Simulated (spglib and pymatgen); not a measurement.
TmVO$_{3}$ in Pnma

Space group Pnma (No. 62); a = 5.628 Å, b = 7.487 Å, c = 5.191 Å, α = 90.00°, β = 90.00°, γ = 90.00°

```tsv
atom	site	symmetry	x	y	z
Tm	4c	.m.	0.4267	0.2500	0.4784
V	4b	-1	0.0000	0.0000	0.5000
O	4c	.m.	0.0501	0.2500	0.6241
O	8d	1	0.1879	0.0611	0.1911
```

Question: Expand the sites to the full conventional cell.

Answer: 20 atoms, in fractional coordinates:

| atom | x | y | z |
|---|---|---|---|
| Tm | 0.0733 | 0.7500 | 0.9784 |
| Tm | 0.4267 | 0.2500 | 0.4784 |
| Tm | 0.5733 | 0.7500 | 0.5216 |
| Tm | 0.9267 | 0.2500 | 0.0216 |
| V | 0.0000 | 0.0000 | 0.5000 |
| V | 0.0000 | 0.5000 | 0.5000 |
| V | 0.5000 | 0.0000 | 0.0000 |
| V | 0.5000 | 0.5000 | 0.0000 |
| O | 0.0501 | 0.2500 | 0.6241 |
| O | 0.4499 | 0.7500 | 0.1241 |
| O | 0.5501 | 0.2500 | 0.8759 |
| O | 0.9499 | 0.7500 | 0.3759 |
| O | 0.1879 | 0.0611 | 0.1911 |
| O | 0.1879 | 0.4389 | 0.1911 |
| O | 0.3121 | 0.5611 | 0.6911 |
| O | 0.3121 | 0.9389 | 0.6911 |
| O | 0.6879 | 0.0611 | 0.3089 |
| O | 0.6879 | 0.4389 | 0.3089 |
| O | 0.8121 | 0.5611 | 0.8089 |
| O | 0.8121 | 0.9389 | 0.8089 |

Structure: Materials Project mp-755258, relaxed with DFT. By spglib and pymatgen, symprec 0.01 Å.
